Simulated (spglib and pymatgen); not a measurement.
**Pr$_{4}$As$_{3}$ in I-43d**

Space group I-43d (No. 220); a = b = c = 9.103 Å, α = β = γ = 90.00°

```tsv
atom	site	symmetry	x	y	z
Pr	16c	.3.	0.0663	0.0663	0.0663
As	12a	-4..	0.0000	0.2500	0.3750
```

The cell is strained by +2 % along [001]; perpendicular directions and fractional coordinates are kept.

Give the symmetry of the changed crystal and its independent sites.

Tetragonal, point group -42m (order 8, from 24), Pearson symbol tI28. (No energy is implied.) Sites in one of the equivalent settings:

Space group I-42d (No. 122); a = b = 9.103 Å, c = 9.285 Å, α = β = γ = 90.00°

| atom | site | symmetry | x | y | z |
|---|---|---|---|---|---|
| Pr | 16e | 1 | 0.0663 | 0.1837 | 0.3087 |
| As | 4a | -4.. | 0.0000 | 0.0000 | 0.0000 |
| As | 8d | .2. | 0.3750 | 0.2500 | 0.1250 |

Structure: Materials Project mp-2365, relaxed with DFT. By spglib and pymatgen, symprec 0.01 Å.
